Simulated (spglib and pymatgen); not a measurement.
# CsSm(MoO$_{4}$)$_{2}$: one structure

Space group P2/c (No. 13); a = 9.8870 Å, b = 5.1413 Å, c = 8.4262 Å, α = 90.00°, β = 91.75°, γ = 90.00°

| atom | site | symmetry | x | y | z |
|---|---|---|---|---|---|
| Cs | 2f | 2 | 0.5000 | 0.4679 | 0.2500 |
| Sm | 2e | 2 | 0.0000 | 0.5032 | 0.2500 |
| Mo | 4g | 1 | 0.1924 | 0.0231 | 0.0079 |
| O | 4g | 1 | 0.3557 | 0.1115 | 0.5162 |
| O | 4g | 1 | 0.1812 | 0.2361 | 0.1776 |
| O | 4g | 1 | 0.0680 | 0.2485 | 0.5032 |
| O | 4g | 1 | 0.1835 | 0.2362 | 0.8372 |

Q: Treat the ions as point charges Cs +1, Sm +3, Mo +6, O -2: what are the Madelung potentials and the lattice sum per formula unit?

A: Ewald energy -606.38 eV per CsSm(MoO4)2 (-58506 kJ/mol). Potentials: Cs (2f) -13.67 V, Sm (2e) -27.73 V, Mo (4g) -57.08 V, O (4g at 0.356, 0.111, 0.516) 22.61 V, O (4g at 0.181, 0.236, 0.178) 27.74 V, O (4g at 0.068, 0.249, 0.503) 29.77 V, O (4g at 0.183, 0.236, 0.837) 27.61 V (zero of potential: the cell average). This is the point-charge term alone, without repulsion, polarisation or covalency.

The structure is the DFT-relaxed one (GGA, GGA+U or r2SCAN) of Materials Project entry mp-1213306. Analysis: spglib and pymatgen, 0.01 Å.
